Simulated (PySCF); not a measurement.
Gas-phase reaction: H₃SiPH₂ → P + 5 H + Si

Computed with PySCF (xtb for GFN2) and rigid-rotor harmonic-oscillator thermochemistry at 1 bar. † marks an energy on the PBE0/def2-TZVP geometry and frequencies; other levels use their own. MP2 and CCSD(T) freeze the core. 6-31G* has spherical d functions here. Open shells (unrestricted): P (multiplicity 4), H (multiplicity 2), Si (multiplicity 3, electronic degeneracy 9); the rest are closed-shell singlets. GFN2 has no spin-polarisation term. Spin-orbit splitting is ignored; it lowers the true energy and changes the entropy of Si. MP2 isn't extrapolated to the basis-set limit; its ΔH°(298 K) is 1634.8 kJ in def2-SVP and 1737.0 kJ in def2-TZVPP. CCSD(T) isn't extrapolated to the basis-set limit; its ΔH°(298 K) is 1678.8 kJ in def2-SVP and 1779.8 kJ in def2-TZVPP. The harmonic model lacks anharmonicity and excited electronic states, which grow with temperature; levels with a mode under 35 cm⁻¹ are left out. Internal rotation in H₃SiPH₂ is treated as a harmonic vibration of one conformer, which makes the entropy rough.

ΔH° and ΔS° at 298 K: BLYP/def2-TZVP† 1796 kJ, 626 J/K; CCSD(T)/def2-TZVPP† 1780 kJ, 626 J/K; GFN2-xTB 2224 kJ, 622 J/K; HF/6-31G* 1278 kJ, 629 J/K; MP2/def2-SVP† 1635 kJ, 626 J/K; r2SCAN/def2-TZVP† 1822 kJ, 626 J/K.

**Question.** With the heat capacities included, give log10 K (1 bar) at 600, 800, 1000, 1400, 2000 K from BLYP/def2-TZVP†, CCSD(T)/def2-TZVPP†, GFN2-xTB, HF/6-31G*, MP2/def2-SVP†, r2SCAN/def2-TZVP†.

**Answer.** 
```tsv
T (K)	BLYP/def2-TZVP†	CCSD(T)/def2-TZVPP†	GFN2-xTB	HF/6-31G*	MP2/def2-SVP†	r2SCAN/def2-TZVP†
600	-123.0	-121.6	-160.5	-77.8	-109.0	-125.2
800	-83.5	-82.4	-111.7	-49.5	-73.0	-85.2
1000	-59.7	-58.8	-82.3	-32.4	-51.3	-61.0
1400	-32.4	-31.8	-48.7	-12.8	-26.4	-33.4
2000	-11.9	-11.5	-23.4	2.0	-7.7	-12.6
```
